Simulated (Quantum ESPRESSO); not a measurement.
```yaml
crystal:
  lattice:
    - [4.11380, 0.00000, 0.00000]
    - [-2.05690, 3.56265, 0.00000]
    - [0.00000, 0.00000, 7.26524]
  atoms:
    - { symbol: Ba, position: [0.33333, 0.66667, 0.22051] }
    - { symbol: Ba, position: [0.66667, 0.33333, 0.77949] }
    - { symbol: S, position: [0.00000, 0.00000, 0.50000] }
    - { symbol: O, position: [0.00000, 0.00000, 0.00000] }
```
The cell was made here from a computed Materials Project entry: one of 2 O replaced by S, cell and atoms relaxed (PBE without dispersion, pw.x of a modified build of Quantum ESPRESSO, symmetry kept). The parent is BaO in P6₃/mmc; whether this form has been observed was not checked. The swapped cell is a model, not a known phase. Stability against distortions was not tested.

A lattice sum over point charges, one formal value an element (Ba +2, O -2, S -2), with no Sternheimer factor, costs far less than a self-consistent run. Taken along the main axis of each site's self-consistent tensor, it gives:

```csv
site,"V along that axis, point charges (a.u.)"
"Ba (atoms 1, 2)",-0.006
S (atom 3),0.012
O (atom 4),-0.014
```

**Question.** How do the values of the PAW reconstruction of the field gradient on a scalar-relativistic PBE ground state (Quantum ESPRESSO, JTH datasets) compare?

**Answer.** 
```csv
site,"Vzz, PAW (a.u.)",PAW over point charges
Ba,-0.756,120
S,0.064,5.4
O,-0.066,4.7
```
  Cores are frozen. Against all-electron runs on small test molecules, this scheme's |Vzz| missed by −3 % on S, −2 to +6 % on O. Ba had no test against all-electron runs. Spin–orbit coupling is left out, a limit on Ba.
